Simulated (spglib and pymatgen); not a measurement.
Space group Cmcm (No. 63); a = 3.835 Å, b = 17.444 Å, c = 5.570 Å, α = 90.00°, β = 90.00°, γ = 90.00°

| atom | site | symmetry | x | y | z |
|---|---|---|---|---|---|
| Pm | 4c | m2m | 0.0000 | 0.0874 | 0.7500 |
| Pm | 4c | m2m | 0.0000 | 0.2275 | 0.2500 |
| Mg | 4c | m2m | 0.0000 | 0.5689 | 0.2500 |

Task: Which reflections appear in the electron diffraction pattern down [111]?

Result: one of each Friedel pair, out to 0.89 1/Å (kinematic intensities, thin crystal, no double diffraction; above 0.5 % of the strongest):

| hkl | g (1/Å) | d (Å) | I (%) |
|---|---|---|---|
| 1 -1 0 | 0.267 | 3.746 | 40 |
| 0 2 -2 | 0.377 | 2.653 | 4.8 |
| 1 1 -2 | 0.447 | 2.235 | 20 |
| 1 -3 2 | 0.476 | 2.101 | 10 |
| 2 -2 0 | 0.534 | 1.873 | 3.0 |
| 2 0 -2 | 0.633 | 1.579 | 100 |
| 2 -4 2 | 0.673 | 1.485 | 0.8 |
| 0 4 -4 | 0.754 | 1.326 | 0.7 |
| 1 3 -4 | 0.783 | 1.277 | 3.8 |
| 3 -3 0 | 0.801 | 1.249 | 3.6 |
| 3 -1 -2 | 0.863 | 1.159 | 5.8 |
| 2 2 -4 | 0.895 | 1.117 | 1.1 |

The structure is the DFT-relaxed one (GGA, GGA+U or r2SCAN) of Materials Project entry mp-1186483. (spglib and pymatgen; tolerance 0.01 Å.)
